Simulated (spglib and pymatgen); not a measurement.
Simulated powder pattern, Fe Kα, λ = 1.93735 Å (kinematic, ideal powder, no thermal factors, no anomalous dispersion; the 14 strongest lines at most, above 1 %, up to 2θ = 90°):

| 2θ (°) | I/Imax (%) |
|---|---|
| 23.88 | 8.7 |
| 37.23 | 33 |
| 38.36 | 5.3 |
| 45.02 | 16 |
| 45.69 | 100 |
| 48.88 | 55 |
| 57.61 | 6.5 |
| 68.62 | 19 |
| 71.63 | 18 |
| 82.15 | 7.0 |
| 83.60 | 7.1 |
| 88.74 | 10 |
| 89.16 | 12 |
| 89.22 | 33 |

**Question.** Which structure gives this pattern?
(A) GdIn5Rh, P4/mmm (No. 123), a = b = 4.6459 Å, c = 7.4723 Å, α = β = γ = 90.00°
(B) TmIn5Rh, P4/mmm (No. 123), a = b = 4.6235 Å, c = 7.3787 Å, α = β = γ = 90.00°
(C) PrIn5Rh, P4/mmm (No. 123), a = b = 4.6821 Å, c = 7.5911 Å, α = β = γ = 90.00°
(D) Pr2GeRh3, R-3m, hexagonal axes (No. 166), a = b = 5.6892 Å, c = 12.0457 Å, α = β = 90.00°, γ = 120.00°

**Answer.** C, PrIn5Rh, P4/mmm (No. 123), a = b = 4.6821 Å, c = 7.5911 Å, α = β = γ = 90.00°

Other candidates: GdIn5Rh, DFT-relaxed, Materials Project mp-1206181; TmIn5Rh, DFT-relaxed, Materials Project mp-1206161; Pr2GeRh3, DFT-relaxed, Materials Project mp-1077830.

Structure: Materials Project mp-1025283, relaxed with DFT. (spglib and pymatgen; tolerance 0.01 Å.)
